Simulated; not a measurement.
## Worked example: self-consistent single point of TiMo (P1, 2 atoms in the cell) in the unnamed code

Method of the run: PBEsol, PAW files made with PBE (plane waves; the unnamed code).

The input file:

Input for the unnamed code:
```yaml
# TiMo
crystal:
  lattice:
    - [1.593570, -2.360425, 0.000000]
    - [1.593570, 2.360425, 0.000000]
    - [0.000000, 0.000000, 4.250720]
  atoms:
    - { symbol: Ti, position: [0.500224, 0.498581, 0.496659] }
    - { symbol: Mo, position: [-0.000224, 0.001419, 0.003341] }
kpoints:
  mp_grid:
    grid: [10, 10, 6]
hamiltonian:
  xc: pbesol
  pseudopotentials:
    paw: { folder: ./paw }
    kind: paw
scf:
  occupations:
    method: gaussian
    width: 0.136
output:
  forces: true
  eigenvalues: true
  stress: true
```

Output (repeated stretches shortened):

```
WARN basis.ecutwfc = 420 eV, the default
Pseudopotentials: kind: paw
Pseudopotential: Ti, paw, valence charge 12
Pseudopotential: Mo, paw, valence charge 14
Crystal: 2 atoms, lattice volume = 31.978 Å³
Basis set: ecut = 420 eV, 621 PW (Γ), exchange–correlation on 40×40×60 points (8 copies of the dense FFT grid, shifted against one another)
Bands: 17, of which v1, the nominal top of the filled ones, is band 13 counted from 1 (12 counted from 0)
Symmetry: 1 space group operations
Space group: P1 (ITA 1), of the structure as read, at distance tolerance 3.2e-5 Å
k-points: 304 of 600 (time reversal used)
PAW frozen core: Ti, regenerated for the run's functional, and the local potential with it
PAW frozen core: Mo, regenerated for the run's functional, and the local potential with it
Initial density: superposition of atomic densities (chi_scale 0.1, normalization cell, long waves kept (reshape's long-wave potential 0.00 eV rms))
Initial wavefunctions: pseudopotential atomic-orbital guess
Eigensolver: davidson
Functional: x = pbesol(κ = 0.804, μ = 0.12345679012345678), c = pbesol(β = 0.046)
SCF iter   1: F=—  HF=-7377.132354 eV  |F-HF|=—  |Δ(HF+E_count)|=         —  Δρ=2.64e-1  dr2=5.67e1  ethr=3.10e-3  ⟨swp⟩=4.8  Hψ=21513  notcnv=0
all-band conjugate gradients solve this SCF's bands
preconditioner: auto → none
SCF iter   2: F=—  HF=-7375.143593 eV  |F-HF|=—  |Δ(HF+E_count)|=    1.99e0  Δρ=2.43e-1  dr2=4.47e1  ethr=3.10e-3  ⟨swp⟩=2.7  Hψ=11727  notcnv=0  defer=1
SCF iter   3: F=—  HF=-7371.621645 eV  |F-HF|=—  |Δ(HF+E_count)|=    3.52e0  Δρ=3.72e-2  dr2=2.48e-1  ethr=3.10e-3  ⟨swp⟩=3.8  Hψ=19092  notcnv=0  defer=3
SCF iter   4: F=—  HF=-7371.570147 eV  |F-HF|=—  |Δ(HF+E_count)|=   5.15e-2  Δρ=9.57e-3  dr2=3.01e-2  ethr=9.54e-4  ⟨swp⟩=2.3  Hψ=10361  notcnv=0  defer=3
SCF iter   5: F=—  HF=-7371.573177 eV  |F-HF|=—  |Δ(HF+E_count)|=   3.03e-3  Δρ=5.37e-3  dr2=1.66e-2  ethr=1.16e-4  ⟨swp⟩=2.8  Hψ=8652  notcnv=0  defer=3
SCF iter   6: F=—  HF=-7371.571096 eV  |F-HF|=—  |Δ(HF+E_count)|=   2.08e-3  Δρ=3.05e-3  dr2=5.55e-3  ethr=6.37e-5  ⟨swp⟩=2.0  Hψ=6561  notcnv=0  defer=3
SCF iter   7: F=—  HF=-7371.570598 eV  |F-HF|=—  |Δ(HF+E_count)|=   4.98e-4  Δρ=1.02e-3  dr2=7.46e-4  ethr=2.13e-5  ⟨swp⟩=1.4  Hψ=5312  notcnv=0  defer=3
SCF iter   8: F=—  HF=-7371.570526 eV  |F-HF|=—  |Δ(HF+E_count)|=   7.16e-5  Δρ=2.16e-4  dr2=1.77e-5  ethr=2.87e-6  ⟨swp⟩=1.7  Hψ=5557  notcnv=0  defer=3
SCF iter   9: F=—  HF=-7371.570526 eV  |F-HF|=—  |Δ(HF+E_count)|=   4.13e-7  Δρ=1.16e-4  dr2=9.25e-6  ethr=6.82e-8  ⟨swp⟩=3.0  Hψ=9616  notcnv=0  defer=3
SCF iter  10: F=-7371.570525 eV  HF=-7371.570525 eV  |F-HF|=4.60e-8  |Δ(HF+E_count)|=   9.07e-7  Δρ=1.20e-5  dr2=5.33e-8  ethr=3.85e-10  ⟨swp⟩=5.0  Hψ=24670  notcnv=0
SCF 1 converged in 10 iterations: F = -7371.570525 eV  dr2 = 5.33e-8
SCF converged after 10 iterations
Free energy (F): -7371.570525 eV
Harris-Foulkes:  -7371.570525 eV  (|F-HF|=4.60e-8)
Internal energy: -7371.550285 eV  (E = F + TS)
E sigma→0 (E₀):  -7371.560405 eV
Entropy (-TS):   -0.020240 eV (-10.120 meV/atom)
Fermi energy:    16.984544 eV
--- Per-component energies (eV) ---
  E_band       = -210.643508
  E_kinetic    = 704.211183
  E_local      = -1636.301594  (includes V_loc(G=0)·N_el)
  E_nonlocal   = 213.192679
  E_hartree    = 603.968104
  E_xc         = -290.573132
  E_vxc        = -364.376742  (∫ρ·V_xc dr)
  E_paw        = -4172.055081  (= ΣΔE_a)
  E_vpaw       = -335.313931  (= ΣTr[D̂ρ^β])
  E_aug_tail   = -0.000032  (compensation charges beyond the density's cutoff)
  E_ewald      = -2794.341097
  E_core_change = 0.348684  (= ΣΔE_core)
  E_smearing   = -0.020240  (= −TS)
  E_closure    = -0.000000  (closes the sum)
  Σ components = -7371.570525   (vs F -7371.570525, Δ=0.00e0)
--- Forces (eV/Å), atoms counted from 1 ---
  atom   1  Ti     0.02283263     0.02379488     0.14086992
  atom   2  Mo    -0.02283300    -0.02379517    -0.14087711
  max |Σ_I F_I| component: 7.19e-6 eV/Å
--- Stress (GPa, compression-positive) ---
       -6.579685      -0.001492       0.005260
       -0.001492      -7.571223       0.009051
        0.005260       0.009051      -5.559217
  P = ⅓ Tr σ = -6.5700 GPa (-65.700 kbar)
  The stress holds the Pulay correction. Without it, at fixed plane waves, as pw.x and ABINIT print it: P = -6.6015 GPa
--- Band table (eV; the first three rows and the last of 304) ---
  k-point 0: bands = ["-43.2482", "-39.1067", "-17.5611", "-17.0651", "-16.9018", "-15.2579", "-15.2525", "-15.2055", "10.6761", "13.1947", "15.2621", "16.5260", "16.9779", "18.0691", "19.3323", "19.3669", "19.6977"]
  k-point 1: bands = ["-43.2473", "-39.1086", "-17.5190", "-17.0571", "-16.9017", "-15.3059", "-15.2687", "-15.2055", "10.9783", "13.2928", "15.3557", "16.8041", "17.0784", "17.9085", "18.6172", "19.2822", "19.5352"]
  k-point 2: bands = ["-43.2454", "-39.1124", "-17.4285", "-17.0408", "-16.9014", "-15.4189", "-15.2906", "-15.2054", "11.7802", "13.4056", "15.5823", "17.0736", "17.5501", "17.5995", "17.6661", "18.7797", "19.1837"]
  k-point 303: bands = ["-43.1050", "-39.0063", "-17.7489", "-17.3420", "-17.2316", "-15.7752", "-15.5076", "-15.3767", "13.7482", "14.2325", "15.4344", "15.8428", "17.0669", "18.1146", "18.2758", "18.9373", "21.0023"]
```

The run converged in 10 iterations.

The starting cell comes from a database of computed structures (which also holds hypothetical and non-ambient phases and stackings), without a prior relaxation at this level. Its atoms were displaced at random from the sites of space group no. 65. Spin polarisation is off. With a pressure of about -7 GPa the cell is away from its equilibrium volume at this level. The unnamed code's pressure includes its estimate of the finite-basis (Pulay) stress.
